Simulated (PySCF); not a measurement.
Gas-phase reaction: 2 CH3SiH2 + H2 → 2 CH3SiH3

Method: PySCF energies plus ideal-gas RRHO corrections (1 bar). † marks an energy on the PBE0/def2-TZVP geometry and frequencies; other levels use their own. MP2 and CCSD(T) freeze the core. 6-31G* has spherical d functions here. Open shells (unrestricted): CH3SiH2 (multiplicity 2); the rest are closed-shell singlets. B3LYP is the form with VWN-RPA correlation. CH3SiH2: computed as isolated molecules; such fragments, hydroxides, amides, oligomers or adducts are transient or little studied in the gas. MP2 isn't extrapolated to the basis-set limit; its ΔH°(298 K) is -328.6 kJ in def2-SVP and -335.7 kJ in def2-TZVPP. CCSD(T) isn't extrapolated to the basis-set limit; its ΔH°(298 K) is -330.3 kJ in def2-SVP and -335.9 kJ in def2-TZVPP. The harmonic model lacks anharmonicity and excited electronic states, which grow with temperature; levels with a mode under 35 cm⁻¹ are left out. Internal rotation in CH3SiH2, CH3SiH3 is treated as a harmonic vibration of one conformer, which makes the entropy rough.

```csv
level,"ΔE electronic, kJ","ΔH°(298 K), kJ","ΔS°(298 K), J/K","ΔG°(800 K), kJ"
B3LYP/6-31G*,-338,-322,-156,-193
B3LYP/def2-TZVP†,-340,-324,-156,-196
CCSD(T)/def2-TZVPP†,-352,-336,-156,-208
HF/6-31G*,-300,-282,-155,-154
HF/def2-TZVP†,-295,-279,-156,-151
MP2/def2-TZVPP†,-352,-336,-156,-207
PBE/def2-TZVP†,-327,-311,-156,-182
PBE0/def2-QZVP†,-336,-320,-156,-192
PBE0/def2-TZVP,-336,-320,-156,-192
ωB97M-V/def2-TZVP†,-367,-351,-156,-222
```
ΔH° is lowest at ωB97M-V/def2-TZVP† and highest at HF/def2-TZVP†. No reference value is set beside these.
